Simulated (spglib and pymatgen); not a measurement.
**Te$_{2}$AuCl: a form to analyse**

Space group Cmcm (No. 63); a = 4.068 Å, b = 12.202 Å, c = 8.853 Å, α = β = γ = 90.00°

```
atom  site  symmetry       x       y       z
----  ----  --------  ------  ------  ------
Te      8f       m..  0.0000  0.3922  0.0522
Au      4c       m2m  0.0000  0.0852  0.7500
Cl      4c       m2m  0.0000  0.1658  0.2500
```

List the strongest reflections for Cu Kα1 radiation (λ = 1.54056 Å).

Simulated powder pattern, Cu Kα1, λ = 1.54056 Å (kinematic, ideal powder, no thermal factors, no anomalous dispersion; the 30 strongest lines at most, above 1 %, up to 2θ = 90°):

| 2θ (°) | d (Å) | I/Imax (%) | hkl |
|---|---|---|---|
| 14.51 | 6.101 | 21 | (020) |
| 17.64 | 5.024 | 77 | (021) |
| 29.25 | 3.051 | 30 | (040) |
| 30.71 | 2.909 | 100 | (112) |
| 30.98 | 2.884 | 22 | (041) |
| 32.71 | 2.735 | 12 | (131) |
| 37.25 | 2.412 | 8.5 | (132) |
| 38.37 | 2.344 | 19 | (113) |
| 40.73 | 2.213 | 8.8 | (004) |
| 43.92 | 2.060 | 47 | (133) |
| 44.45 | 2.037 | 6.0 | (151) |
| 44.51 | 2.034 | 25 | (200)+(060) |
| 47.31 | 1.920 | 5.1 | (114) |
| 48.05 | 1.892 | 31 | (152) |
| 48.23 | 1.885 | 12 | (221) |
| 53.87 | 1.700 | 13 | (025) |
| 54.15 | 1.692 | 10 | (240) |
| 55.22 | 1.662 | 8.7 | (241) |
| 60.40 | 1.531 | 5.6 | (045) |
| 61.91 | 1.498 | 7.6 | (204)+(064) |
| 64.77 | 1.438 | 5.1 | (260) |
| 66.33 | 1.408 | 11 | (173) |
| 72.38 | 1.305 | 11 | (225) |
| 73.38 | 1.289 | 8.2 | (312) |
| 78.05 | 1.223 | 5.4 | (245) |
| 79.17 | 1.209 | 4.6 | (281)+(0 10 1) |
| 80.33 | 1.194 | 4.5 | (206)+(066) |
| 81.58 | 1.179 | 11 | (333)+(193) |
| 83.42 | 1.158 | 6.8 | (137) |
| 84.57 | 1.145 | 6.2 | (352) |

Coordinates from mp-27490 of the Materials Project (computed, not measured). Analysis: spglib and pymatgen, 0.01 Å.
